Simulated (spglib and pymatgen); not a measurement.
**Ni9BiTeS8 in P4/mmm**

Space group P4/mmm (No. 123); a = b = 7.3167 Å, c = 5.3556 Å, α = β = γ = 90.00°

```tsv
atom	site	symmetry	x	y	z
Ni	1b	4/mmm	0.0000	0.0000	0.5000
Ni	8t	.m.	0.1807	0.5000	0.2487
Bi	1a	4/mmm	0.0000	0.0000	0.0000
Te	1d	4/mmm	0.5000	0.5000	0.5000
S	4m	m2m.	0.0000	0.3151	0.5000
S	4j	m.2m	0.2715	0.2715	0.0000
```

Expand the sites to the full conventional cell.

19 atoms, in fractional coordinates:

| atom | x | y | z |
|---|---|---|---|
| Ni | 0.0000 | 0.0000 | 0.5000 |
| Ni | 0.1807 | 0.5000 | 0.2487 |
| Ni | 0.1807 | 0.5000 | 0.7513 |
| Ni | 0.5000 | 0.1807 | 0.2487 |
| Ni | 0.5000 | 0.1807 | 0.7513 |
| Ni | 0.5000 | 0.8193 | 0.2487 |
| Ni | 0.5000 | 0.8193 | 0.7513 |
| Ni | 0.8193 | 0.5000 | 0.2487 |
| Ni | 0.8193 | 0.5000 | 0.7513 |
| Bi | 0.0000 | 0.0000 | 0.0000 |
| Te | 0.5000 | 0.5000 | 0.5000 |
| S | 0.0000 | 0.3151 | 0.5000 |
| S | 0.0000 | 0.6849 | 0.5000 |
| S | 0.3151 | 0.0000 | 0.5000 |
| S | 0.6849 | 0.0000 | 0.5000 |
| S | 0.2715 | 0.2715 | 0.0000 |
| S | 0.2715 | 0.7285 | 0.0000 |
| S | 0.7285 | 0.2715 | 0.0000 |
| S | 0.7285 | 0.7285 | 0.0000 |

Coordinates from mp-1189904 of the Materials Project (computed, not measured). Analysis: spglib and pymatgen, 0.01 Å.
